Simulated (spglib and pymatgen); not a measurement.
Simulated powder pattern, Fe Kα, λ = 1.93735 Å (kinematic, ideal powder, no thermal factors, no anomalous dispersion; the 14 strongest lines at most, above 1 %, up to 2θ = 90°):

```tsv
2θ (°)	I/Imax (%)
15.32	6.2
30.92	100
35.86	72
39.20	4.4
47.14	8.4
51.61	49
61.39	39
64.44	16
66.67	5.4
72.47	5.8
76.00	7.3
78.09	4.0
84.27	15
86.99	20
```

### Question
Pick the candidate that matches the pattern.
(A) Cs2KCeI6, Fm-3m (No. 225), a = b = c = 13.0282 Å, α = β = γ = 90.00°
(B) Cs2KScI6, Fm-3m (No. 225), a = b = c = 12.5876 Å, α = β = γ = 90.00°
(C) Cs2KNdI6, Fm-3m (No. 225), a = b = c = 13.0055 Å, α = β = γ = 90.00°
(D) Cs2KYI6, Fm-3m (No. 225), a = b = c = 12.8211 Å, α = β = γ = 90.00°

### Answer
B, Cs2KScI6, Fm-3m (No. 225), a = b = c = 12.5876 Å, α = β = γ = 90.00°

Other candidates: Cs2KNdI6, DFT-relaxed, Materials Project mp-1113039; Cs2KCeI6, DFT-relaxed, Materials Project mp-1112784; Cs2KYI6, DFT-relaxed, Materials Project mp-1112687.

Structure: Materials Project mp-1112710, relaxed with DFT. Analysis: spglib and pymatgen, 0.01 Å.
